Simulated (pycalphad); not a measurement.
CALPHAD calculation (pycalphad, COST 507 light-alloy database (1999)), 1 atm. The database dates from 1999; later assessments differ in places, in temperatures and in the compounds included. Amounts are mole fractions of atoms.

Task: Give the equilibrium state of Al-32.2Zn (at.%) at 740 K.

Result: FCC_A1, fraction 0.938, with 29.8 Zn at.%; LIQUID, fraction 0.062, with 67.7 Zn at.%.

Task: Give the equilibrium state of Al-32.2Zn (at.%) at 460 K.

Result: FCC_A1, fraction 0.713, with 5.1 Zn at.%; HCP_ZN, fraction 0.287, with 99.47 Zn at.%.

FCC_A1 is fcc; HCP_ZN is hcp (Zn).
